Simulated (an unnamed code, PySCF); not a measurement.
Potential energy curve for Ga2, triplet.

NEVPT4(SD) = unnamed code with FIC NEVPT4(SD) on CASSCF(6,8)/aug-cc-pVDZ, cores with 3d frozen; UMP2/3-21G = unrestricted MP2 (frozen core)/3-21G run with PySCF; UKS-B3LYP/6-31G* = PySCF with unrestricted B3LYP/6-31G*, spherical d.

Total energies in hartree (comparable only within one method and basis):

| R / Å | NEVPT4(SD) | UMP2/3-21G | UKS-B3LYP/6-31G* |
|---|---|---|---|
| 2.64 | -3846.51683 | -3827.65428 | -3849.22224 |
| 2.70 | -3846.51765 | -3827.65486 | -3849.22296 |
| 2.80 | -3846.51786 | -3827.65486 | -3849.22310 |
| 2.86 | -3846.51744 | -3827.65442 | -3849.22268 |
| 3.01 | -3846.51516 | -3827.65233 | -3849.22048 |
| 3.09 | -3846.51347 | -3827.65080 | -3849.21883 |
| 3.31 | -3846.50798 | -3827.64449 | -3849.21338 |
| 3.70 | -3846.49809 | -3827.63321 | -3849.20267 |
| 4.09 | -3846.49012 | -3827.62711 | -3849.19277 |
| 4.53 | -3846.48390 | -3827.62305 | -3849.18371 |
| 4.94 | — | -3827.62073 | -3849.17930 |
| 5.31 | — | -3827.61936 | -3849.17736 |
| 5.90 | — | -3827.61806 | -3849.17591 |
| 6.58 | — | -3827.61733 | -3849.17526 |
| 7.37 | — | -3827.61697 | -3849.17500 |
| 7.93 | — | -3827.61686 | -3849.17493 |

A dash means that the run gave no value there, or that the column was ended at a point which the program doubted or which failed a test of continuity chosen for this set; such a test can also cut sound points.

The scan ran from 2.17 to 7.93 Å; beyond the distances shown full CI changes its symmetry label.
